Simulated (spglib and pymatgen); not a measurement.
Total pair distribution g(r) of the ideal crystal, all pairs weighted alike, broadened by a Gaussian of σ = 0.08 Å:

| r (Å) | g(r) |
|---|---|
| 2.5 | 0.00 |
| 2.6 | 0.10 |
| 2.7 | 1.23 |
| 2.8 | 3.02 |
| 2.9 | 1.90 |
| 3.0 | 2.10 |
| 3.1 | 2.24 |
| 3.2 | 0.59 |
| 3.3 | 0.75 |
| 3.4 | 2.90 |
| 3.5 | 3.27 |
| 3.6 | 1.44 |
| 3.7 | 0.95 |
| 3.8 | 0.38 |
| 3.9 | 0.03 |
| 4.0 | 0.00 |
| 4.1 | 0.01 |
| 4.2 | 0.12 |
| 4.3 | 0.56 |
| 4.4 | 1.20 |
| 4.5 | 1.29 |
| 4.6 | 1.64 |
| 4.7 | 2.11 |
| 4.8 | 0.77 |
| 4.9 | 0.87 |
| 5.0 | 1.40 |
| 5.1 | 0.51 |
| 5.2 | 0.04 |
| 5.3 | 0.00 |
| 5.4 | 0.09 |
| 5.5 | 0.81 |
| 5.6 | 1.74 |
| 5.7 | 1.77 |
| 5.8 | 1.78 |
| 5.9 | 1.06 |
| 6.0 | 0.96 |

**Question.** Which structure gives this pair distribution?
A. Gd3Sb4Au3, I-43d (No. 220), a = b = c = 10.0051 Å, α = β = γ = 90.00°
B. La3Sb4Au3, I-43d (No. 220), a = b = c = 10.2032 Å, α = β = γ = 90.00°
C. Gd(NiSb)2, I4/mmm (No. 139), a = b = 4.3280 Å, c = 10.6885 Å, α = β = γ = 90.00°
D. GdAl7Au3, R-3c, hexagonal axes (No. 167), a = b = 8.0654 Å, c = 20.9785 Å, α = β = 90.00°, γ = 120.00°

**Answer.** A, Gd3Sb4Au3, I-43d (No. 220), a = b = c = 10.0051 Å, α = β = γ = 90.00°

Other candidates: GdAl7Au3, DFT-relaxed, Materials Project mp-22711; Gd(NiSb)2, DFT-relaxed, Materials Project mp-569296; La3Sb4Au3, DFT-relaxed, Materials Project mp-1190030.

Structure: Materials Project mp-1188599, relaxed with DFT. (spglib and pymatgen; tolerance 0.01 Å.)
